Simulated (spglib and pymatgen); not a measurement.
Film: SrAl9Ni2, P6/mmm (No. 191), a = b = 7.9641 Å, c = 3.9551 Å, α = β = 90.00°, γ = 120.00°.

Substrate: AlN, P6₃mc (No. 186), a = b = 3.1286 Å, c = 5.0170 Å, α = β = 90.00°, γ = 120.00°; face (100).

**Question.** How well do low-index faces of SrAl9Ni2 match AlN (100)? Give a small common cell within about 3 % in length and 1 % in angle.

**Answer.** This is not unique; one that fits is lattice matching after Zur and McGill, cells up to 250 Å², about 3 % in length and 1 % in angle, strain as put on the film; geometry alone, chemistry at the interface ignored.

```json
[
 {"film face": "(001)", "film meshes": "4", "substrate meshes": "14", "area (Å²)": "219.7", "side 1 (Å)": "13.48", "side 2 (Å)": "16.30", "angle (°)": "89.3", "strain 1 (%)": "-2.3", "strain 2 (%)": "+2.3"},
 {"film face": "(100)", "film meshes": "6", "substrate meshes": "12", "area (Å²)": "188.4", "side 1 (Å)": "11.83", "side 2 (Å)": "16.43", "angle (°)": "75.8", "strain 1 (%)": "-0.3", "strain 2 (%)": "+0.1"},
 {"film face": "(110)", "film meshes": "4", "substrate meshes": "14", "area (Å²)": "219.7", "side 1 (Å)": "13.48", "side 2 (Å)": "16.30", "angle (°)": "89.3", "strain 1 (%)": "-2.3", "strain 2 (%)": "+3.0"},
 {"film face": "(101)", "film meshes": "none", "substrate meshes": "–", "area (Å²)": "–", "side 1 (Å)": "–", "side 2 (Å)": "–", "angle (°)": "–", "strain 1 (%)": "–", "strain 2 (%)": "–"}
]
```

AlN: Structure: Materials Project mp-661, relaxed with DFT.

Coordinates from mp-1103130 of the Materials Project (computed, not measured). (spglib and pymatgen; tolerance 0.01 Å.)
